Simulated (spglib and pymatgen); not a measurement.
## Ti$_{2}$P$_{2}$SO$_{12}$ in Cc

Space group Cc (No. 9); a = 14.8957 Å, b = 8.5906 Å, c = 8.9244 Å, α = γ = 90.00°, β = 123.90°

| atom | site | symmetry | x | y | z |
|---|---|---|---|---|---|
| Ti | 4a | 1 | 0.1085 | 0.2522 | 0.0694 |
| Ti | 4a | 1 | 0.3968 | 0.7383 | 0.4312 |
| P | 4a | 1 | 0.0024 | 0.0367 | 0.2515 |
| P | 4a | 1 | 0.1431 | 0.6077 | 0.2496 |
| S | 4a | 1 | 0.3566 | 0.1048 | 0.2498 |
| O | 4a | 1 | 0.0717 | 0.0668 | 0.9176 |
| O | 4a | 1 | 0.4502 | 0.1792 | 0.4123 |
| O | 4a | 1 | 0.1395 | 0.6343 | 0.4175 |
| O | 4a | 1 | 0.4275 | 0.4346 | 0.0826 |
| O | 4a | 1 | 0.0427 | 0.6816 | 0.0821 |
| O | 4a | 1 | 0.3582 | 0.1295 | 0.0876 |
| O | 4a | 1 | 0.0726 | 0.1416 | 0.2181 |
| O | 4a | 1 | 0.1433 | 0.4310 | 0.2185 |
| O | 4a | 1 | 0.2587 | 0.1769 | 0.2263 |
| O | 4a | 1 | 0.4271 | 0.6404 | 0.2777 |
| O | 4a | 1 | 0.3543 | 0.0637 | 0.7765 |
| O | 4a | 1 | 0.2468 | 0.6809 | 0.2816 |

Q: How many optical modes are there at Γ, of which symmetry, and which show in IR and Raman spectra?

A: Point group m, 34 atoms in the primitive cell, 102 modes. Γ = 51A' + 51A''. Acoustic: 2A' + A''. IR active: 49A' + 50A''. Raman active: 49A' + 50A''. Silent: none. (Labels as in phonopy's character tables, standard setting.)

Q: Which tensor components does the point group allow?

A: 
```
Quantity                                                                                                     Value
------------------------  ----------------------------------------------------------------------------------------
Point group                                                                                                      m
Centre of inversion                                                                                             no
Chiral (Sohncke) group                                                                                          no
Spontaneous polarisation                                                                  allowed, components x, z
Dielectric tensor                                                       4 independent; non-zero ε11, ε22, ε33, ε13
Piezoelectric tensor                     10 independent; non-zero d11, d12, d13, d15, d24, d26, d31, d32, d33, d35
Elastic tensor            13 independent; non-zero C11, C12, C13, C15, C22, C23, C25, C33, C35, C44, C46, C55, C66
```

(Cartesian frame: b along y, a along x; Voigt indices.)

Coordinates from mp-2713207 of the Materials Project (computed, not measured). Worked out with spglib and pymatgen to 0.01 Å.
